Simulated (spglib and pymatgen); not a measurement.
A powder of Ge$_{3}$Mo$_{5}$C is hexagonal.

Simulated powder pattern, Cu Kα, λ = 1.54184 Å (kinematic, ideal powder, no thermal factors, no anomalous dispersion; the 18 strongest lines at most, above 1 %, up to 2θ = 90°):

| 2θ (°) | I/Imax (%) |
|---|---|
| 33.56 | 14 |
| 36.40 | 19 |
| 36.76 | 34 |
| 40.58 | 100 |
| 41.57 | 63 |
| 41.90 | 25 |
| 43.97 | 6.6 |
| 51.87 | 10 |
| 60.50 | 15 |
| 64.77 | 24 |
| 66.20 | 12 |
| 67.74 | 10 |
| 70.53 | 8.2 |
| 78.96 | 9.1 |
| 82.27 | 6.5 |
| 82.92 | 18 |
| 85.54 | 6.8 |
| 86.19 | 8.1 |

### Question
Index the lines and give the lattice centring and cell parameters.

### Answer
Centring P, a = b = 7.470 Å, c = 5.341 Å, α = β = 90.00°, γ = 120.00°. Lines: 33.56° (0002), 36.40° (1 0 -1 2), 36.76° (2 1 -3 0), 40.58° (2 1 -3 1), 41.57° (1 1 -2 2), 41.90° (3 0 -3 0), 43.97° (2 0 -2 2), 51.87° (2 2 -4 1), 60.50° (2 2 -4 2), 64.77° (2 1 -3 3), 66.20° (4 1 -5 0), 67.74° (4 0 -4 2), 70.53° (0004), 78.96° (3 3 -6 1), 82.27° (2 1 -3 4), 82.92° (5 0 -5 2), 85.54° (3 0 -3 4)+(5 1 -6 1), 86.19° (3 3 -6 2). The structure behind the pattern has space group P6₃/mcm (No. 193); the lines alone need not fix it.

Structure: Materials Project mp-18021, relaxed with DFT. (spglib and pymatgen; tolerance 0.01 Å.)
